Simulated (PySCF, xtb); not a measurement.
C3H6O2Si, SMILES C[C@H]1O[SiH2]C1=O.

GFN2-xTB run with xtb 6.7.1 at its own geometry gives an orbital gap of 2.46 eV and a dipole moment of 1.78 D.

Geometry optimised at B3LYP-D3(BJ)/def2-SVP. The structure was generated by enumeration; whether it is a known compound was not checked.

**Question.** What does PySCF with r2SCAN/def2-TZVP give? (An estimate is asked for; the answer gives what the named calculation found.)

**Answer.** gap 3.25 eV (levels -5.84 and -2.58 eV), dipole 1.01 D.
